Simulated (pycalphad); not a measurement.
An equivalent pycalphad script:

```python
from pycalphad import Database, equilibrium, calculate, variables as v
import numpy as np
db = Database('COST507.tdb')
comps = ['W', 'AL', 'VA']
phases = ['AL12W', 'AL2W', 'AL4W', 'AL5W', 'AL77W23', 'AL7W3', 'BCC_A2', 'FCC_A1', 'LIQUID']
eq = equilibrium(db, comps, phases, {v.X('AL'): 0.344, v.T: np.arange(3050, 499, -100), v.P: 101325, v.N: 1}, output=['HM', 'SM'])
```

CALPHAD calculation (pycalphad, COST 507 light-alloy database (1999)), 1 atm. No gas phase is included, though pure Al would boil below 2777 °C. The database dates from 1999; later assessments differ in places, in temperatures and in the compounds included. Amounts are mole fractions of atoms. Diffusion is slow at the low end, where real alloys seldom reach equilibrium.

Results at three of the temperatures:

```
T = 2650.00 K, P = 101325 Pa, N = 1 mol of atoms
G = -185733 J/mol, H = 75305 J/mol, S = 98.51 J/(mol K)  (SER reference)
chemical potentials (J/mol): W -178902, Al -198759
phase             fraction       x(W)      x(Al)
BCC_A2              0.5191     0.9442     0.0558
LIQUID              0.4809     0.3450     0.6550
```

```
T = 1550.00 K, P = 101325 Pa, N = 1 mol of atoms
G = -87196 J/mol, H = 31100 J/mol, S = 76.32 J/(mol K)  (SER reference)
chemical potentials (J/mol): W -85417, Al -90587
phase             fraction       x(W)      x(Al)
BCC_A2              0.7080     0.8441     0.1559
AL4W                0.2920     0.2000     0.8000
```

```
T = 1050.00 K, P = 101325 Pa, N = 1 mol of atoms
G = -51835 J/mol, H = 15859 J/mol, S = 64.47 J/(mol K)  (SER reference)
chemical potentials (J/mol): W -49260, Al -56744
phase             fraction       x(W)      x(Al)
BCC_A2              0.6365     0.9164     0.0836
AL4W                0.3635     0.2000     0.8000
```

Changes of the phase set, refined by bisection:

```
T (°C)      phases above      phases below
------  ----------------  ----------------
1652.5   BCC_A2 + LIQUID     AL2W + BCC_A2
1329.4     AL2W + BCC_A2    AL7W3 + BCC_A2
1306.9    AL7W3 + BCC_A2  AL77W23 + BCC_A2
1297.9  AL77W23 + BCC_A2     AL4W + BCC_A2
```

Database names, with the compositions (at.%) that they take in these runs: AL2W: Al 67 W 33; AL4W: Al 80 W 20. BCC_A2 is bcc.
